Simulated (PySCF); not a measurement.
Gas-phase reaction: 2 PO → PO2 + P

Method: PySCF energies (xtb for GFN2) plus ideal-gas RRHO corrections (1 bar). The comparison is the NASA 1993 polynomial table, which mixes measured and estimated data. After a fit of one offset per element over all species, the range-separated, M06-2X, PBE0/def2-QZVP and CCSD(T)/def2-TZVPP enthalpies, where run, lie to one side of the table for PO2 (+39 kJ/mol): a fault of the table's entry, another state or a shared error of the levels is possible; this was not checked at source. † marks an energy on the PBE0/def2-TZVP geometry and frequencies; other levels use their own. MP2 and CCSD(T) freeze the core. 6-31G* has spherical d functions here. Open shells (unrestricted): PO (multiplicity 2), PO2 (multiplicity 2), P (multiplicity 4). GFN2 has no spin-polarisation term. Spin-orbit splitting is ignored; it lowers the true energy and changes the entropy of PO. B3LYP is the form with VWN-RPA correlation. MP2 isn't extrapolated to the basis-set limit. CCSD(T) isn't extrapolated to the basis-set limit. The table's entry may be an old estimate for PO, PO2 (not checked at source).

| level | ΔH°(298 K), kJ |
|---|---|
| table | 61.0 |
| B3LYP/6-31G* | [?] |
| BLYP/def2-TZVP† | 107.0 |
| CCSD(T)/def2-TZVPP† | 68.5 |
| GFN2-xTB | 258.4 |
| HF/def2-TZVP† | -0.8 |
| MP2/def2-SVP† | 49.4 |
| PBE/def2-TZVP† | [?] |
| PBE0/def2-QZVP† | [?] |
| PBE0/def2-TZVP | [?] |
| r2SCAN/def2-TZVP† | 54.5 |
| ωB97X-V/def2-TZVP† | 99.7 |

Task: What belongs in the gaps?

Result: 
- B3LYP/6-31G*, ΔH°(298 K), kJ: 87.3
- PBE/def2-TZVP†, ΔH°(298 K), kJ: 81.0
- PBE0/def2-QZVP†, ΔH°(298 K), kJ: 72.0
- PBE0/def2-TZVP, ΔH°(298 K), kJ: 68.8
